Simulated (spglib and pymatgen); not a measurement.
This cell was written in a non-standard basis with a shifted origin.

```
CELL_PARAMETERS angstrom
      1.90202     5.51400     0.00000
      0.00000     0.00000     7.07859
      1.90202    -5.51400    -7.07859
ATOMIC_POSITIONS crystal
  C  0.83550 0.21120 0.66823
  C  0.83550 0.71120 0.66823
  P  0.10479 0.69191 0.39894
  P  0.56621 0.73049 0.93752
  Ru 0.00122 0.09904 0.50251
  Ru 0.66978 0.93048 0.83395
  Ru 0.66978 0.32336 0.83395
  Ru 0.00122 0.49192 0.50251
  Tb 0.38033 0.41637 0.12340
  Tb 0.29067 0.00603 0.21306
```

Q: Reduce this cell to its standard setting and name the space group.

A: Orthorhombic, point group mmm, Pearson symbol oS20; the primitive cell holds 10 atoms. Sites, in one of the equivalent choices of origin:

Space group Cmcm (No. 63); a = 3.8040 Å, b = 11.0280 Å, c = 7.0786 Å, α = 90.00°, β = 90.00°, γ = 90.00°

| atom | site | symmetry | x | y | z |
|---|---|---|---|---|---|
| Tb | 4c | m2m | 0.0000 | 0.0448 | 0.7500 |
| P | 4c | m2m | 0.0000 | 0.2307 | 0.2500 |
| Ru | 8f | m.. | 0.0000 | 0.6657 | 0.0536 |
| C | 4b | 2/m.. | 0.0000 | 0.5000 | 0.0000 |

The structure is the DFT-relaxed one (GGA, GGA+U or r2SCAN) of Materials Project entry mp-1080794. (spglib and pymatgen; tolerance 0.01 Å.)
